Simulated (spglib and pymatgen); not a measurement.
Consider the following.

```cif
data_CoFe3
_chemical_formula_sum 'Fe3 Co1'
_space_group_name_H-M_alt 'P 1'
_space_group_IT_number 1
_cell_length_a 4.02358
_cell_length_b 4.02358
_cell_length_c 2.82771
_cell_angle_alpha 90.000
_cell_angle_beta 90.000
_cell_angle_gamma 90.000
loop_
_space_group_symop_operation_xyz
  'x, y, z'
loop_
_atom_site_label
_atom_site_type_symbol
_atom_site_fract_x
_atom_site_fract_y
_atom_site_fract_z
_atom_site_occupancy
Fe1 Fe 0.50000 0.50000 0.00000 1
Fe2 Fe 0.50000 0.00000 0.50000 1
Fe3 Fe 0.00000 0.50000 0.50000 1
Co1 Co 0.00000 0.00000 0.00000 1
```

What is the symmetry of this crystal? Give space group, standard cell and sites.

Tetragonal, point group 4/mmm, Pearson symbol tP4; the primitive cell holds 4 atoms. Sites, in one of the equivalent choices of origin:

Space group P4/mmm (No. 123); a = b = 4.024 Å, c = 2.828 Å, α = β = γ = 90.00°

```
atom  site  symmetry       x       y       z
----  ----  --------  ------  ------  ------
Fe      1c     4/mmm  0.5000  0.5000  0.0000
Fe      2e      mmm.  0.0000  0.5000  0.5000
Co      1a     4/mmm  0.0000  0.0000  0.0000
```

Structure: Materials Project mp-601820, relaxed with DFT. Worked out with spglib and pymatgen to 0.01 Å.
